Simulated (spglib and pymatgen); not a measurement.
This cell was written in a non-standard basis with a shifted origin.

```yaml
crystal:
  lattice:
    - [-0.55003, 6.07621, -2.09780]
    - [1.00515, 12.32725, -1.73776]
    - [2.43396, 0.35613, -2.11008]
  atoms:
    - { symbol: H, position: [0.29200, 0.36719, 0.51882] }
    - { symbol: H, position: [0.29200, 0.86719, 0.01882] }
    - { symbol: Hf, position: [0.29200, 0.97583, 0.41018] }
    - { symbol: Hf, position: [0.29200, 0.25855, 0.12746] }
    - { symbol: Pd, position: [0.29200, 0.61719, 0.76882] }
```

Find the space group, the conventional cell and the occupied Wyckoff positions.

Tetragonal, point group 4/mmm, Pearson symbol tI10; the primitive cell holds 5 atoms. Sites, in one of the equivalent choices of origin:

Space group I4/mmm (No. 139); a = 3.2409 Å, b = 3.2409 Å, c = 12.0618 Å, α = 90.00°, β = 90.00°, γ = 90.00°

| atom | site | symmetry | x | y | z |
|---|---|---|---|---|---|
| Hf | 4e | 4mm | 0.0000 | 0.0000 | 0.3586 |
| H | 4d | -4m2 | 0.0000 | 0.5000 | 0.2500 |
| Pd | 2a | 4/mmm | 0.0000 | 0.0000 | 0.0000 |

The structure is the DFT-relaxed one (GGA, GGA+U or r2SCAN) of Materials Project entry mp-1069811. (spglib and pymatgen; tolerance 0.01 Å.)
